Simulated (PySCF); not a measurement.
Gas-phase reaction: 2 SiHF + O2 → SiF2(OH)2 + Si

Method: PySCF energies plus ideal-gas RRHO corrections (1 bar). † marks an energy on the PBE0/def2-TZVP geometry and frequencies; other levels use their own. 6-31G* has spherical d functions here. Open shells (unrestricted): O2 (multiplicity 3), Si (multiplicity 3); the rest are closed-shell singlets. Spin-orbit splitting is ignored; it lowers the true energy and changes the entropy of Si. B3LYP is the form with VWN-RPA correlation. SiHF, SiF2(OH)2: computed as isolated molecules; such fragments, hydroxides, amides, oligomers or adducts are transient or little studied in the gas.

B3LYP/6-31G* gives ΔH°(298 K) = -600 kJ.

### Question
What do BLYP/def2-TZVP†, B3LYP/def2-TZVP†, PBE/def2-TZVP† give?

### Answer
BLYP/def2-TZVP†: -589 kJ; B3LYP/def2-TZVP†: -643 kJ; PBE/def2-TZVP†: -622 kJ. For scale, ΔH°(298 K) is -600 kJ at this level, -671 kJ at ωB97M-V/def2-TZVP†, and runs from -759 to -579 kJ over the 20 levels computed († marks an energy on the PBE0/def2-TZVP geometry).
